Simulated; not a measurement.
```
CELL_PARAMETERS angstrom
      1.90436     1.09948    10.04831
     -1.90436     1.09948    10.04831
      0.00000    -2.19897    10.04831
ATOMIC_POSITIONS crystal
  As 0.39196 0.39196 0.39196
  As 0.60804 0.60804 0.60804
  Se 0.00000 0.00000 0.00000
  Se 0.22615 0.22615 0.22615
  Se 0.77385 0.77385 0.77385
```

**Question.** Give the reciprocal lattice vectors (with 2π) and the volume of the Brillouin zone.

**Answer.** rows in 1/Å:
```
 1.6497   0.9524   0.2084
-1.6497   0.9524   0.2084
 0.0000  -1.9049   0.2084
```

Zone volume 1.965 Å⁻³.

**Question.** Reduce the Γ-centred 7×7×7 Monkhorst–Pack mesh by symmetry and time reversal: how many points are left?

**Answer.** 44 of 343.

Cell and atoms are relaxed ones (PBE, not spin-polarised, no dispersion term). The cell is a decorated prototype, which may or may not be a known phase. Worked out with spglib and pymatgen to 0.01 Å.
